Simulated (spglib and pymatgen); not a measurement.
**BaGdAuSe$_{3}$ in Cmcm**

Space group Cmcm (No. 63); a = 4.2803 Å, b = 14.3630 Å, c = 10.8451 Å, α = 90.00°, β = 90.00°, γ = 90.00°

```json
[
 {"atom": "Ba", "site": "4c", "symmetry": "m2m", "x": "0.0000", "y": "0.2478", "z": "0.7500"},
 {"atom": "Gd", "site": "4a", "symmetry": "2/m..", "x": "0.0000", "y": "0.0000", "z": "0.0000"},
 {"atom": "Se", "site": "4c", "symmetry": "m2m", "x": "0.0000", "y": "0.0789", "z": "0.2500"},
 {"atom": "Se", "site": "8f", "symmetry": "m..", "x": "0.0000", "y": "0.3621", "z": "0.0509"},
 {"atom": "Au", "site": "4c", "symmetry": "m2m", "x": "0.0000", "y": "0.4647", "z": "0.2500"}
]
```

**Question.** Decompose the zone-centre vibrations into irreducible representations and say which are IR or Raman active.

**Answer.** Point group mmm, 12 atoms in the primitive cell, 36 modes. Γ = 5Ag + 4B1g + B2g + 5B3g + 2Au + 7B1u + 7B2u + 5B3u. Acoustic: B1u + B2u + B3u. IR active: 6B1u + 6B2u + 4B3u. Raman active: 5Ag + 4B1g + B2g + 5B3g. Silent: 2Au. (Labels as in phonopy's character tables, standard setting.)

**Question.** Which tensor components does the point group allow?

**Answer.** 
```
Quantity                                                                                Value
------------------------  -------------------------------------------------------------------
Point group                                                                               mmm
Centre of inversion                                                                       yes
Chiral (Sohncke) group                                                                     no
Spontaneous polarisation                                                            forbidden
Dielectric tensor                                       3 independent; non-zero ε11, ε22, ε33
Piezoelectric tensor                                                                 all zero
Elastic tensor            9 independent; non-zero C11, C12, C13, C22, C23, C33, C44, C55, C66
```

(Cartesian frame: a along x, b in the xy plane; Voigt indices.)

The structure is the DFT-relaxed one (GGA, GGA+U or r2SCAN) of Materials Project entry mp-19942. By spglib and pymatgen, symprec 0.01 Å.
